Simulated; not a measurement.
# Stack of 1T-PtSSe under 1T-PtSe2, shifted by a third of the diagonal in a perpendicular field, part 2 of 2

What dipole does a perpendicular field induce in the stack of 1T-PtSSe under 1T-PtSe2, shifted by a third of the diagonal, and does the gap follow? A positive field points along +c.

Plane-wave DFT, PBE-D3(BJ), built-in PAW.

So far. Step 2 (Relaxing the slab): The lattice constant a goes from 3.705 to 3.665 Å.

## 3. Single point, field 0, start network

A sawtooth potential applies the field, turning back in the middle of the vacuum. With the dipole correction the typed value is the field outside the slab. The induced dipole is small, so the SCF threshold is tight.

The cell differs from the one that the last finished run ended in (c 45.840 → 26.092 Å).

Contents of input.yaml:

```yaml
crystal:
  lattice:
    - [3.6645492789, 0.0, 0.0]
    - [-1.8322746394, 3.1735927689, 0.0]
    - [0.0, 0.0, 26.0917768522]
  atoms:
    - { symbol: Se, position: [0.6666666667, 0.3333333333, 0.3449362629] }
    - { symbol: Pt, position: [0.0, 0.0, 0.3959159117] }
    - { symbol: S, position: [0.3333333333, 0.6666666667, 0.4416402849] }
    - { symbol: Se, position: [0.0, 0.0, 0.5518171605] }
    - { symbol: Pt, position: [0.3333333333, 0.6666666667, 0.6032716943] }
    - { symbol: Se, position: [0.6666666667, 0.3333333333, 0.6550637371] }
kpoints:
  mp_grid: { grid: [18, 18, 1] }
  band_path:
    path: [[0, 0, 0], [0.5, 0, 0], [0.33333333, 0.33333333, 0], [0, 0, 0]]
    npoints: 16
hamiltonian:
  xc: pbe
  dispersion: d3bj
scf:
  occupations: { method: fermi_dirac, width: 0.02585 }
  convergence: { dr2_threshold: 1.0e-10 }
efield:
  axis: 3
  dipole_correction: true
  ramp_position: 0.97
  ramp_width: 0.06
  amplitude: 0
output:
  dos: { projected: true, e_range: [-6, 5] }
  write_potential: true
  write_density: true
  volumetric_format: npy
  elf: true
```

Launch:

```console
> dft run input.yaml --threads 4 --pin off --max-ram 6144MiB --backend cpu --events-out ev --progress --plain --runs-dir out
```

Numbers of over 12 decimals in the logs are rounded to 6 here.

Output:

```text
[...]
Crystal: 6 atoms, lattice volume = 303.442 Å³
Basis set: ecut = 420 eV, 5847 PW (Γ)
Bands: 54, of which v1, the nominal top of the filled ones, is band 45 counted from 1 (44 counted from 0)
Symmetry: 6 space group operations
[...]
k-points: 37 of 324 (time reversal used)
[...]
SCF iter   1: F=—  HF=-42359.658831 eV  |F-HF|=—  |Δ(HF+E_count)|=         —  Δρ=2.07e-3  dr2=4.61e-2  ethr=1.77e-3  p=-0.008 e·Å  D=-4.83e-3 V/Å  ΔV_dip=0.13 eV  dr2_dipole=1.69e-2  V_vac-E_F(+/−)=4.79/4.66 eV  ⟨swp⟩=8.9  Hψ=8548  notcnv=0  defer=9
efield: sawtooth ramp at fractional position 0.9700 (set: `efield.ramp_position`, or a place that a band, a saddle search or an elastic batch's reference lends), width 0.0600; the density the first Hamiltonian is built on has a dipole p = -0.008 e·Å; the dipole correction subtracts the counter field D = -4.83e-3 V/Å, which shifts the + side's vacuum level by +0.13 eV against the − side's; the planar-averaged density in the ramp window peaks in size at 1.3e-5 e/Å³
[...]
SCF iter   2: F=—  HF=-42359.663034 eV  |F-HF|=—  |Δ(HF+E_count)|=   4.20e-3  Δρ=2.09e-3  dr2=9.08e-2  ethr=5.12e-5  p=-0.045 e·Å  D=-2.71e-2 V/Å  ΔV_dip=0.71 eV  dr2_dipole=2.79e-2  V_vac-E_F(+/−)=5.16/4.45 eV  ⟨swp⟩=3.2  Hψ=3455  notcnv=0  defer=140
[...]
SCF iter  15: F=-42359.655825 eV  HF=-42359.655825 eV  |F-HF|=7.28e-11  |Δ(HF+E_count)|=  2.91e-11  Δρ=5.32e-8  dr2=1.45e-11  ethr=1.00e-12  p=-0.032 e·Å  D=-1.91e-2 V/Å  ΔV_dip=0.50 eV  dr2_dipole=6.19e-15  V_vac-E_F(+/−)=4.97/4.47 eV  ⟨swp⟩=12.5  Hψ=5713  notcnv=0
SCF 1 converged in 15 iterations: F = -42359.655825 eV  dr2 = 1.45e-11
[...]
NSCF: frozen V_eff on 49 k-points
efield: sawtooth ramp at fractional position 0.9700 (kept from the solve that this one continues, or follows in the run), width 0.0600; the density the first Hamiltonian is built on has a dipole p = -0.032 e·Å; the dipole correction subtracts the counter field D = -1.91e-2 V/Å, which shifts the + side's vacuum level by +0.50 eV against the − side's; the planar-averaged density in the ramp window peaks in size at 1.7e-5 e/Å³
[...]
SCF converged after 15 iterations
Free energy (F): -42359.655825 eV
[...]
Internal energy: -42359.655824 eV  (E = F + TS)
E sigma→0 (E₀):  -42359.655824 eV
Entropy (-TS):   -0.000000 eV (-0.000 meV/atom)
Fermi energy:    2.065595 eV
Dipole field:    D = -0.019103 V/Å  (p = -0.032034 e·Å, saw-weighted, corrected)
Work function:   Φ+ = 4.9727 eV   Φ− = 4.4743 eV
Levels:          The Fermi level and band energies are counted from a zero that moves with the ramp; work functions are not
[...]
--- Band table (eV; the first three rows and the last of 37) ---
  k-point 0: bands = [... 41 lower, 0.6912, 1.3081, 1.4637, 1.4637, 3.9184, 3.9184, 4.4077, 4.4077, ... 5 higher]
  k-point 1: bands = [... 41 lower, 0.7019, 1.2700, 1.4688, 1.5677, 3.6916, 3.8623, 4.1606, 4.3543, ... 5 higher]
  k-point 2: bands = [... 41 lower, 0.7135, 1.1918, 1.4647, 1.7105, 3.1995, 3.6385, 3.7269, 4.2248, ... 5 higher]
  k-point 36: bands = [... 41 lower, -0.1333, 0.1774, 0.4267, 0.4760, 2.5652, 2.7592, 3.1676, 3.4421, ... 5 higher]
```

Wall time 59 s (4 threads of Intel Xeon at 2.50GHz (Skylake/Cascade Lake), shared host); peak memory 1.1 GiB.

Numbers from this step:

- dipole along the normal: -0.03203 e·Å
- gap along the path: 0.6529 eV
- smallest direct gap along the path: 1.051 eV
- step between the vacuum levels: 0.4984 eV
- ionisation energy, upper face: 5.309 eV
- electron affinity, upper face: 4.656 eV
- ionisation energy, lower face: 4.811 eV
- gap, the smaller of path and mesh: 0.6529 eV

Running mean over a fixed 2.8 Å (it still follows the layers) of the planar mean; the ramp of the sawtooth is left out. Electron's electrostatic potential energy less the Fermi level against z:

z (Å), electron's electrostatic potential energy less the Fermi level (eV) and a bar from the least value:
```
        4       4.47 #############################
        5       4.47 #############################
        6       4.42 #############################
        7       3.58 ###########################
        8       0.53 ####################
        9      -4.91 #########
       10      -8.98 
       11      -8.35 #
       12      -2.61 ##############
       13       0.11 ####################
       14      -1.99 ###############
       15      -7.46 ###
       16      -8.23 ##
       17      -4.87 #########
       18       0.70 #####################
       19       3.86 ############################
       20       4.91 ##############################
       21       4.97 ##############################
       22       4.97 ##############################
       23       4.97 ##############################
```

The density of states has structure finer than the step of the table below, so its rows give means over 0.2 eV, whole bins alone (the curve runs from -6 to 2.3 eV). Peaks (eV: height): -5.97: 12.0, -5.75: 11.0, -5.56: 12.6, -4.18: 10.6, -3.35: 19.6, -2.94: 12.3, -1.45: 11.8.

Table of density of states by energy, zero at the Fermi level of the run, which the smearing sets inside the gap; means over each step:

| energy (eV) | density of states (states/eV a cell) |
| --- | --- |
| -5.8 | 5.34 |
| -5.6 | 9.80 |
| -5.4 | 7.77 |
| -5.2 | 3.89 |
| -5.0 | 5.76 |
| -4.8 | 6.42 |
| -4.6 | 4.89 |
| -4.4 | 7.69 |
| -4.2 | 7.29 |
| -4.0 | 3.43 |
| -3.8 | 3.90 |
| -3.6 | 3.25 |
| -3.4 | 7.86 |
| -3.2 | 4.43 |
| -3.0 | 8.38 |
| -2.8 | 6.08 |
| -2.6 | 3.98 |
| -2.4 | 5.12 |
| -2.2 | 3.73 |
| -2.0 | 6.01 |
| -1.8 | 6.55 |
| -1.6 | 6.63 |
| -1.4 | 6.87 |
| -1.2 | 3.13 |
| -1.0 | 3.49 |
| -0.8 | 2.79 |
| -0.6 | 2.46 |
| -0.4 | 1.28 |
| -0.2 | 0 |
| 0.0 | 0 |
| 0.2 | 0 |
| 0.4 | 2.84 |
| 0.6 | 3.42 |
| 0.8 | 3.25 |
| 1.0 | 5.54 |
| 1.2 | 6.26 |
| 1.4 | 5.29 |
| 1.6 | 4.85 |
| 1.8 | 5.51 |
| 2.0 | 2.59 |
| 2.2 | 0.549 |

Projected DOS per atom over height of the atomic layer and energy from the Fermi level. Layers: Se Pt S Se Pt Se from below.

Values in states/eV, 22 rows by 6 columns, each cell a mean:
```
0.04 0.03 0.04 0.55 0.42 0.55
0.41 0.32 0.41 1.36 1.15 1.33
1.18 0.95 1.04 0.83 0.70 0.73
1.05 0.95 0.93 0.67 0.64 0.65
0.92 0.90 0.83 0.14 0.21 0.26
0.09 0.09 0.08 0.02 0.03 0.03
0.01 0.00 0.03 0.04 0.01 0.03
0.13 0.05 0.18 0.63 0.16 0.57
0.14 0.07 0.14 1.00 0.59 1.22
0.88 0.42 0.97 0.94 0.76 0.96
1.31 0.99 1.44 0.99 0.96 0.94
0.75 0.80 0.86 0.91 0.88 0.99
1.02 1.15 0.92 0.40 0.67 0.39
0.61 0.77 0.47 0.61 3.73 0.68
0.82 2.96 0.63 0.36 1.49 0.35
0.28 1.97 0.28 0.17 1.10 0.16
0.17 0.76 0.18 0.39 1.88 0.33
0.39 2.31 0.56 0.94 2.43 0.99
0.73 1.91 0.74 0.39 1.19 0.67
0.81 1.27 0.50 0.62 1.15 0.59
0.58 1.12 0.62 1.34 3.39 1.17
0.70 1.45 0.86 0.80 1.96 0.83
```
Columns: height of the atomic layer (Å) from 9 to 17.1 (not evenly spaced); rows upwards: energy from the Fermi level (eV) from -5.96 to 2.23.

Electronic bands along the path, in eV, zero at the Fermi level of the run, which the smearing sets inside the gap:

| point | band 42 | band 43 | band 44 | band 45 | band 46 | band 47 | band 48 | band 49 |
| --- | --- | --- | --- | --- | --- | --- | --- | --- |
| Γ | -1.37 | -0.76 | -0.60 | -0.60 | 1.85 | 1.85 | 2.34 | 2.34 |
| halfway | -1.54 | -1.24 | -0.94 | -0.90 | 0.32 | 1.06 | 1.41 | 1.93 |
| M | -2.67 | -2.55 | -2.39 | -2.07 | 1.26 | 1.56 | 1.91 | 2.09 |
| halfway | -2.43 | -2.05 | -1.84 | -1.61 | 0.78 | 0.99 | 1.45 | 1.69 |
| K | -2.20 | -1.89 | -1.64 | -1.59 | 0.50 | 0.69 | 1.10 | 1.38 |
| halfway | -1.63 | -1.43 | -1.09 | -0.73 | 0.61 | 0.74 | 1.13 | 1.50 |
| Γ | -1.37 | -0.76 | -0.60 | -0.60 | 1.85 | 1.85 | 2.34 | 2.34 |

ELF in the ca plane at fractional y = 0.000, with atoms of Pt and Se within 0.2 Å of it. It is the smooth field of the valence electrons, not physical close to the nuclei.

Ten even steps from '0' (0.00) to '9' (0.87), each cell a mean:
```
00000000000000000001236777532004997347620000
00000000000000000012233565332102799888521111
00000000000000001234543333344210378876322344
00000000000000013567664223566520023443333577
00000000000000024677764213577741001123333688
00000000000000024677764223577630012233333677
00000000000000012456654323455410256664323456
00000000000000000123333454332101688887422223
00000000000000000001235676431003998667621000
00000000000000000001247777642005996236620000
```
Columns run along c (16.0 Å, from fractional 0.06 to 0.68 of the cell), rows up along a (3.7 Å). Atoms in or near the plane, at fractional coordinates: Pt at (0.40, 0.00), Se at (0.55, 0.00).

Valence density in the ca plane at fractional y = 0.000, with atoms of Pt and Se within 0.2 Å of it. It is the smooth field of the valence electrons, not physical close to the nuclei.

Ten steps, logarithmic in the rise over the least value, from '0' (0 e/Å³) to '9' (33 e/Å³), each cell a mean:
```
00000000000000000000025676410000136873100000
00000000000000000000013554210000123442110000
00000000000000000000111222110000011221111110
00000000000000000001111111111000000111111111
00000000000000000001111101111000000001222221
00000000000000000001111111111000000011122111
00000000000000000000111111111000001111111111
00000000000000000000112343210000012322110000
00000000000000000000014665310000125763100000
00000000000000000000025777420000137984100000
```
Columns run along c (16.0 Å, from fractional 0.06 to 0.68 of the cell), rows up along a (3.7 Å). Atoms in or near the plane, at fractional coordinates: Pt at (0.40, 0.00), Se at (0.55, 0.00).

Electrostatic potential energy in the ca plane at fractional y = 0.000, with atoms of Pt and Se within 0.2 Å of it. With pseudopotentials it is smooth inside the atoms' cores, unlike the true potential.

Ten even steps from '0' (-37 eV) to '9' (7 eV), each cell a mean:
```
99999999999999999999970000279999845664799999
99999999999999999999984001589999964445899999
99999999999999999999887656889999987678889999
99999999999999999998888888888999999988878888
99999999999999999998778999888999999998777777
99999999999999999998788999888999999998777888
99999999999999999999888878889999998888888888
99999999999999999999986324789999985457899999
99999999999999999999972000389999854554799999
99999999999999999999960000179999846764699999
```
Columns run along c (16.0 Å, from fractional 0.06 to 0.68 of the cell; values clipped at the 3rd and 97th percentile), rows up along a (3.7 Å). Atoms in or near the plane, at fractional coordinates: Pt at (0.40, 0.00), Se at (0.55, 0.00).

The gap is 0.65 eV, with the valence edge 5.31 eV and the conduction edge 4.66 eV under the upper vacuum level. Spin-orbit coupling, left out in this run, matters for the bands of elements this heavy.

## 4. Atoms held, field 0.1 V/Å

input.yaml: that of step 3 with these lines changed.

```diff
@@ -26,7 +26,6 @@
   dipole_correction: true
-  ramp_position: 0.97
-  ramp_width: 0.06
-  amplitude: 0
+  ramp_position: 0.9578
+  ramp_width: 0.0843
+  amplitude: 0.1
 output:
-  dos: { projected: true, e_range: [-6, 5] }
   write_potential: true
@@ -34,2 +33 @@
   volumetric_format: npy
-  elf: true
```

Output:

```text
[...]
Crystal: 6 atoms, lattice volume = 303.442 Å³
Basis set: ecut = 420 eV, 5847 PW (Γ)
Bands: 54, of which v1, the nominal top of the filled ones, is band 45 counted from 1 (44 counted from 0)
Symmetry: 6 space group operations
[...]
k-points: 37 of 324 (time reversal used)
[...]
k-point 0: bands = [... 41 lower, 0.6662, 1.3146, 1.4879, 1.4879, 3.8930, 3.8930, 4.4318, 4.4318, ... 5 higher]
  k-point 1: bands = [... 41 lower, 0.6769, 1.2864, 1.4929, 1.5809, 3.6665, 3.8372, 4.1844, 4.3783, ... 5 higher]
  k-point 2: bands = [... 41 lower, 0.6887, 1.2172, 1.4887, 1.7171, 3.1751, 3.6617, 3.7021, 4.2484, ... 5 higher]
  k-point 36: bands = [... 41 lower, -0.1615, 0.1572, 0.4533, 0.4972, 2.5364, 2.7527, 3.1946, 3.4474, ... 5 higher]
[key lines of the parts left out:]
SCF converged after 16 iterations
Free energy (F): -42359.655808 eV
Fermi energy:    2.060782 eV
Dipole field:    D = 0.018918 V/Å  (p = 0.031725 e·Å, saw-weighted, corrected)
```

The job ended after 65 s (4 threads; peak memory 1.1 GiB).

The dipole is 0.0317 e·Å, 0.0638 e·Å from its value without field, and the gap 0.634 eV.

## 5. Single point, field -0.1 V/Å

input.yaml: that of step 4 with these lines changed.

```diff
@@ -28,3 +28,3 @@
   ramp_width: 0.0843
-  amplitude: 0.1
+  amplitude: -0.1
 output:
```

Output:

```text
[...]
Crystal: 6 atoms, lattice volume = 303.442 Å³
Basis set: ecut = 420 eV, 5847 PW (Γ)
Bands: 54, of which v1, the nominal top of the filled ones, is band 45 counted from 1 (44 counted from 0)
Symmetry: 6 space group operations
[...]
k-points: 37 of 324 (time reversal used)
[...]
k-point 0: bands = [... 41 lower, 0.7158, 1.3014, 1.4381, 1.4381, 3.9433, 3.9433, 4.3822, 4.3822, ... 5 higher]
  k-point 1: bands = [... 41 lower, 0.7265, 1.2526, 1.4432, 1.5544, 3.7161, 3.8870, 4.1354, 4.3291, ... 5 higher]
  k-point 2: bands = [... 41 lower, 0.7380, 1.1656, 1.4393, 1.7035, 3.2230, 3.6143, 3.7510, 4.2000, ... 5 higher]
  k-point 36: bands = [... 41 lower, -0.1054, 0.1974, 0.3987, 0.4534, 2.5937, 2.7631, 3.1391, 3.4375, ... 5 higher]
[key lines of the parts left out:]
SCF converged after 17 iterations
Free energy (F): -42359.662212 eV
Fermi energy:    2.069164 eV
Dipole field:    D = -0.057074 V/Å  (p = -0.095709 e·Å, saw-weighted, corrected)
```

Run time: 65 s. Hardware: 4 threads; peak memory 1.1 GiB.

The dipole is -0.0957 e·Å, -0.0637 e·Å from its value without field, and the gap 0.671 eV.

## 6. Response, atoms held

This step: plane-wave DFT, PBE-D3(BJ), built-in PAW; response to a field along the normal, atoms held.

The dipoles give the slope, and the difference of two potentials shows where the field is screened.

This step gave:

```yaml
equivalent_conductor_thickness_p_eps_0ae: 9.914 Å
distance_between_the_outer_atoms: 8.092 Å
```

Table of dipole of the cell by applied field:

| applied field (V/Å) | dipole of the cell (e·Å) |
| --- | --- |
| -0.1000 | -0.0957 |
| 0.0000 | -0.0320 |
| 0.1000 | 0.0317 |

Local field over the applied field, running mean. From the potentials at -0.1 and 0.1 V/Å; running mean over 2.8 Å. Table of local field over applied field by z:

| z (Å) | local field over applied field |
| --- | --- |
| 5 | 0.993 |
| 6 | 0.950 |
| 7 | 0.769 |
| 8 | 0.456 |
| 9 | 0.158 |
| 10 | 0.0255 |
| 11 | 0.0480 |
| 12 | 0.133 |
| 13 | 0.165 |
| 14 | 0.111 |
| 15 | 0.0306 |
| 16 | 0.0156 |
| 17 | 0.137 |
| 18 | 0.424 |
| 19 | 0.742 |
| 20 | 0.941 |
| 21 | 0.991 |
| 22 | 0.999 |

Electrons, planar mean, per unit field. The induced electron density by z:

z (Å), induced electron density (e/Å³ per V/Å) and a bar from the least value:
```
      4.5    0.00001 ###############
      5.0    0.00003 ###############
      5.5    0.00008 ###############
      6.0    0.00021 ################
      6.5    0.00053 #################
      7.0    0.00125 #####################
      7.5    0.00252 ##########################
      8.0    0.00330 ##############################
      8.5    0.00179 #######################
      9.0    0.00110 ####################
      9.5    0.00040 #################
     10.0   -0.00021 ##############
     10.5   -0.00013 ##############
     11.0   -0.00010 ##############
     11.5   -0.00078 ###########
     12.0   -0.00096 ##########
     12.5   -0.00088 ###########
     13.0    0.00032 ################
     13.5    0.00106 ####################
     14.0    0.00085 ###################
     14.5    0.00072 ##################
     15.0   -0.00009 ##############
     15.5   -0.00002 ###############
     16.0    0.00016 ###############
     16.5   -0.00018 ##############
     17.0   -0.00097 ##########
     17.5   -0.00156 ########
     18.0   -0.00319 
     18.5   -0.00277 ##
     19.0   -0.00144 ########
     19.5   -0.00062 ############
     20.0   -0.00025 ##############
     20.5   -0.00009 ##############
     21.0   -0.00003 ###############
     21.5   -0.00001 ###############
     22.0    0.00000 ###############
```

The smaller of the gaps on the path and on the k-mesh, counted as 0 under 0.03 eV. The gap by applied field:

| applied field (V/Å) | gap (eV) |
| --- | --- |
| -0.1000 | 0.671 |
| 0.0000 | 0.653 |
| 0.1000 | 0.634 |

By hand: between -0.1 and 0.1 V/Å the dipole changes by 0.1274 e·Å, a slope of 0.6372 e·Å²/V. A perfect conductor of thickness t has p = ε₀AEt, so t = 180.95 × 0.6372 / 11.630 = 9.91 Å (e/ε₀ = 180.95 V·Å, A in Å²).

The induced dipole is that of a conductor 9.91 Å thick.

## 7. Results

```
gap without field                          : 0.653 eV
ionisation energy, upper face              : 5.31 eV
electron affinity, upper face              : 4.66 eV
step between the vacuum levels             : 0.498 eV
equivalent conductor thickness, atoms held : 9.91 Å
```

What this shows: The induced dipole equals that of a perfect conductor 9.91 Å thick, while the outer atoms lie 8.09 Å apart; an out-of-plane ε follows only once a thickness t is chosen, by 1 − 1/ε = 9.91 Å / t. The two faces differ: the vacuum level above lies 0.50 eV higher than the one below. The gap goes from 0.65 eV to 0.67 eV at -0.1 V/Å. Semilocal functionals give gaps that are too small, and excitons are not included. Spin-orbit coupling is left out, which matters for the bands of elements this heavy.

[Logs are printed without paths, hosts, clocks, repeated set-up lines and the standing remarks that a program may print on its own settings, such as how far it seeks lower states.]

[Hosts, paths, dates, database ids (printed as entryN), source tags and the programs' standing remarks are cut or masked in the printed files.]

[Maps of the electrostatic potential energy from the program leave out the sawtooth potential of an applied field or a dipole correction, so their vacuum need not be flat; planar profiles and work functions include it.]

[The density of states shown here was stored with 400 of the rows of the run's finer table, so its peaks can read low, often by over a quarter, or be missed, and its means over a window can be off by a tenth or more.]
